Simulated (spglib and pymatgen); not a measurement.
## Ca6In2NF in Fm-3m

Space group Fm-3m (No. 225); a = b = c = 9.9610 Å, α = β = γ = 90.00°

```csv
atom,site,symmetry,x,y,z
Ca,24e,4m.m,0.0000,0.0000,0.2400
In,8c,-43m,0.2500,0.2500,0.2500
N,4a,m-3m,0.0000,0.0000,0.0000
F,4b,m-3m,0.5000,0.5000,0.5000
```

Q: Decompose the zone-centre vibrations into irreducible representations and say which are IR or Raman active.

A: Point group m-3m, 10 atoms in the primitive cell, 30 modes. Γ = A1g + Eg + T1g + 2T2g + 5T1u + T2u. Acoustic: T1u. IR active: 4T1u. Raman active: A1g + Eg + 2T2g. Silent: T1g + T2u. (Labels as in phonopy's character tables, standard setting.)

Structure: Materials Project mp-989404, relaxed with DFT. Analysis: spglib and pymatgen, 0.01 Å.
